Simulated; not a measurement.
**SiMo: a form to analyse**

```
SiMo
1.0
    1.53958    -4.46585     0.00000
    1.53958     4.46585     0.00000
    0.00000     0.00000     4.14732
Si Mo
2 2
Direct
  0.58601   0.41399   0.75000
  0.41399   0.58601   0.25000
  0.86130   0.13870   0.75000
  0.13870   0.86130   0.25000
```

Problem. Compute the reciprocal basis b1, b2, b3 (a_i·b_j = 2π δ_ij).

Solution. rows in 1/Å:
```
 2.0406  -0.7035   0.0000
 2.0406   0.7035   0.0000
 0.0000   0.0000   1.5150
```

Zone volume 4.349 Å⁻³.

Problem. How many irreducible k-points remain of a Γ-centred 12×12×8 mesh, with time reversal?

Solution. 215 of 1152.

The structure was relaxed: PBE, not spin-polarised, no dispersion term. These elements were put into this structure type; it need not be a real phase. Worked out with spglib and pymatgen to 0.01 Å.
